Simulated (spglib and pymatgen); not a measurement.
A powder of Zr6Al2Fe is hexagonal.

Simulated powder pattern, Co Kα, λ = 1.79026 Å (kinematic, ideal powder, no thermal factors, no anomalous dispersion; the 18 strongest lines at most, above 1 %, up to 2θ = 90°):

```json
[
 {"2θ (°)": "14.95", "I/Imax (%)": "20"},
 {"2θ (°)": "26.05", "I/Imax (%)": "11"},
 {"2θ (°)": "40.27", "I/Imax (%)": "74"},
 {"2θ (°)": "41.21", "I/Imax (%)": "100"},
 {"2θ (°)": "44.07", "I/Imax (%)": "60"},
 {"2θ (°)": "45.95", "I/Imax (%)": "31"},
 {"2θ (°)": "51.91", "I/Imax (%)": "22"},
 {"2θ (°)": "55.95", "I/Imax (%)": "10"},
 {"2θ (°)": "62.72", "I/Imax (%)": "6.1"},
 {"2θ (°)": "65.44", "I/Imax (%)": "13"},
 {"2θ (°)": "65.56", "I/Imax (%)": "20"},
 {"2θ (°)": "69.10", "I/Imax (%)": "6.5"},
 {"2θ (°)": "71.80", "I/Imax (%)": "8.9"},
 {"2θ (°)": "77.84", "I/Imax (%)": "30"},
 {"2θ (°)": "79.71", "I/Imax (%)": "21"},
 {"2θ (°)": "81.16", "I/Imax (%)": "8.4"},
 {"2θ (°)": "83.63", "I/Imax (%)": "11"},
 {"2θ (°)": "87.01", "I/Imax (%)": "6.1"}
]
```

Question: Assign Miller indices and find the cell.

Answer: Centring P, a = 7.9446 Å, b = 7.9446 Å, c = 3.3119 Å, α = 90.00°, β = 90.00°, γ = 120.00°. Lines: 14.95° (1 0 -1 0), 26.05° (1 1 -2 0), 40.27° (2 1 -3 0), 41.21° (1 1 -2 1), 44.07° (2 0 -2 1), 45.95° (3 0 -3 0), 51.91° (2 1 -3 1), 55.95° (3 1 -4 0), 62.72° (4 0 -4 0), 65.44° (0002), 65.56° (3 1 -4 1), 69.10° (3 2 -5 0), 71.80° (4 0 -4 1), 77.84° (3 2 -5 1), 79.71° (2 1 -3 2), 81.16° (5 0 -5 0), 83.63° (3 0 -3 2), 87.01° (4 2 -6 0). The structure behind the pattern has space group P-62m (No. 189); the lines alone need not fix it.

Coordinates from mp-11038 of the Materials Project (computed, not measured). Worked out with spglib and pymatgen to 0.01 Å.
